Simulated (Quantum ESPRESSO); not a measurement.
```yaml
crystal:
  lattice:
    - [0.00000, 4.49671, 4.63297]
    - [4.49671, 0.00000, 4.63297]
    - [4.49671, 4.49671, 0.00000]
  atoms:
    - { symbol: Cs, position: [0.75000, 0.75000, 0.75000] }
    - { symbol: Cs, position: [0.25000, 0.25000, 0.25000] }
    - { symbol: Li, position: [0.50000, 0.50000, 0.50000] }
    - { symbol: Bi, position: [0.00000, 0.00000, 0.00000] }
    - { symbol: F, position: [0.74425, 0.25575, 0.25575] }
    - { symbol: F, position: [0.25575, 0.74425, 0.74425] }
    - { symbol: F, position: [0.25575, 0.74425, 0.25575] }
    - { symbol: F, position: [0.74425, 0.25575, 0.74425] }
    - { symbol: F, position: [0.24765, 0.24765, 0.75235] }
    - { symbol: F, position: [0.75235, 0.75235, 0.24765] }
```
The cell was made here from a computed Materials Project entry: strained by +2 % along the cube axis and by -1 % across it, atoms relaxed (PBE without dispersion, pw.x of a modified build of Quantum ESPRESSO, symmetry kept). The parent is Cs2LiBiF6 in Fm-3m; whether this form has been observed was not checked. Stability against distortions was not tested.

A lattice sum over point charges, one formal value an element (Cs +1, Li +1, Bi +3, F -1), with no Sternheimer factor, costs far less than a self-consistent run. Taken along the main axis of each site's self-consistent tensor, it gives:

```csv
site,"V along that axis, point charges (a.u.)"
Bi (atom 4),0.000
"F1 (atoms 5, 6, 7, 8)",0.068
"F2 (atoms 9, 10)",0.062
```

**Question.** How do the values of PBE PAW (JTH datasets; density from pw.x of Quantum ESPRESSO, gradients reconstructed from it by a script) compare?

**Answer.** 
```json
[
 {"site": "Bi", "Vzz, PAW (a.u.)": "-0.160", "PAW over point charges": "–"},
 {"site": "F1", "Vzz, PAW (a.u.)": "0.644", "PAW over point charges": "9.5"},
 {"site": "F2", "Vzz, PAW (a.u.)": "0.620", "PAW over point charges": "10.0"}
]
```
  Cores are frozen. Against all-electron runs on small test molecules, this scheme's |Vzz| missed by −6 to +4 % (−29 % in KF) on F. Bi had no test against all-electron runs. Spin–orbit coupling is left out, a limit on Bi.
